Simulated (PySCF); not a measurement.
Gas-phase reaction: 3 In(CH3)3 + 2 C6H6 = 3 InCH3 + 6 C3H5 (allyl)

Energies from PySCF, thermal terms from the rigid-rotor harmonic-oscillator model, ideal gas at 1 bar. S°(298 K) at PBE0/def2-TZVP differs from the NASA 1993 table for C3H5 (allyl) (-17 J/mol/K); whether the harmonic model or the table's entry is off was not settled. † marks an energy on the PBE0/def2-TZVP geometry and frequencies; other levels use their own. Open shells (unrestricted): C3H5 (allyl) (multiplicity 2); the rest are closed-shell singlets. B3LYP is the form with VWN-RPA correlation. In: scalar-relativistic def2 core potential, no spin-orbit coupling. Methyl groups turn as free rotors in In(CH3)3. InCH3: computed as isolated molecules; such fragments, hydroxides, amides, oligomers or adducts are transient or little studied in the gas. The harmonic model lacks anharmonicity and excited electronic states, which grow with temperature; levels with a mode under 35 cm⁻¹ are left out. Soft modes under 120 cm⁻¹ make the harmonic entropy rough for In(CH3)3. Warning, spin contamination: C3H5 (allyl) (HF/def2-TZVP†).

ΔH° and ΔS° at 298 K: B3LYP/def2-TZVP† 894 kJ, 674 J/K; BLYP/def2-TZVP† 832 kJ, 674 J/K; HF/def2-TZVP† 526 kJ, 674 J/K; M06-2X/def2-TZVP† 1118 kJ, 674 J/K; PBE/def2-SVP 1019 kJ, 674 J/K; r2SCAN/def2-TZVP† 988 kJ, 674 J/K.

With the heat capacities included, give log10 K (1 bar) at 500, 600, 800, 1400, 1800 K from B3LYP/def2-TZVP†, BLYP/def2-TZVP†, HF/def2-TZVP†, M06-2X/def2-TZVP†, PBE/def2-SVP, r2SCAN/def2-TZVP†.


| T (K) | B3LYP/def2-TZVP† | BLYP/def2-TZVP† | HF/def2-TZVP† | M06-2X/def2-TZVP† | PBE/def2-SVP | r2SCAN/def2-TZVP† |
|---|---|---|---|---|---|---|
| 500 | -58.1 | -51.6 | -19.6 | -81.5 | -71.1 | -67.9 |
| 600 | -42.5 | -37.0 | -10.4 | -61.9 | -53.3 | -50.6 |
| 800 | -22.9 | -18.9 | 1.1 | -37.5 | -31.1 | -29.0 |
| 1400 | 2.1 | 4.4 | 15.8 | -6.3 | -2.7 | -1.4 |
| 1800 | 9.4 | 11.2 | 20.1 | 2.9 | 5.7 | 6.7 |
